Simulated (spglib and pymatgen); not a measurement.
**Mg₃Si₂H₄O₉ in P6₃cm**

Space group P6₃cm (No. 185); a = b = 5.371 Å, c = 14.807 Å, α = β = 90.00°, γ = 120.00°

| atom | site | symmetry | x | y | z |
|---|---|---|---|---|---|
| Mg | 6c | ..m | 0.3313 | 0.3313 | 0.7224 |
| Si | 4b | 3.. | 0.3333 | 0.6667 | 0.0322 |
| H | 2a | 3.m | 0.0000 | 0.0000 | 0.0825 |
| H | 6c | ..m | 0.3512 | 0.3512 | 0.3539 |
| O | 2a | 3.m | 0.0000 | 0.0000 | 0.1478 |
| O | 4b | 3.. | 0.3333 | 0.6667 | 0.1409 |
| O | 6c | ..m | 0.4882 | 0.4882 | 0.4908 |
| O | 6c | ..m | 0.3362 | 0.3362 | 0.2885 |

Task: Generate every atomic position in the conventional cell.

Result: 36 atoms, in fractional coordinates:

```
atom       x       y       z
----  ------  ------  ------
Mg    0.0000  0.3313  0.2224
Mg    0.0000  0.6687  0.7224
Mg    0.3313  0.0000  0.2224
Mg    0.3313  0.3313  0.7224
Mg    0.6687  0.0000  0.7224
Mg    0.6687  0.6687  0.2224
Si    0.3333  0.6667  0.0322
Si    0.3333  0.6667  0.5322
Si    0.6667  0.3333  0.0322
Si    0.6667  0.3333  0.5322
H     0.0000  0.0000  0.0825
H     0.0000  0.0000  0.5825
H     0.0000  0.3512  0.8539
H     0.0000  0.6488  0.3539
H     0.3512  0.0000  0.8539
H     0.3512  0.3512  0.3539
H     0.6488  0.0000  0.3539
H     0.6488  0.6488  0.8539
O     0.0000  0.0000  0.1478
O     0.0000  0.0000  0.6478
O     0.3333  0.6667  0.1409
O     0.3333  0.6667  0.6409
O     0.6667  0.3333  0.1409
O     0.6667  0.3333  0.6409
O     0.0000  0.4882  0.9908
O     0.0000  0.5118  0.4908
O     0.4882  0.0000  0.9908
O     0.4882  0.4882  0.4908
O     0.5118  0.0000  0.4908
O     0.5118  0.5118  0.9908
O     0.0000  0.3362  0.7885
O     0.0000  0.6638  0.2885
O     0.3362  0.0000  0.7885
O     0.3362  0.3362  0.2885
O     0.6638  0.0000  0.2885
O     0.6638  0.6638  0.7885
```

Structure: Materials Project mp-24097, relaxed with DFT. By spglib and pymatgen, symprec 0.01 Å.
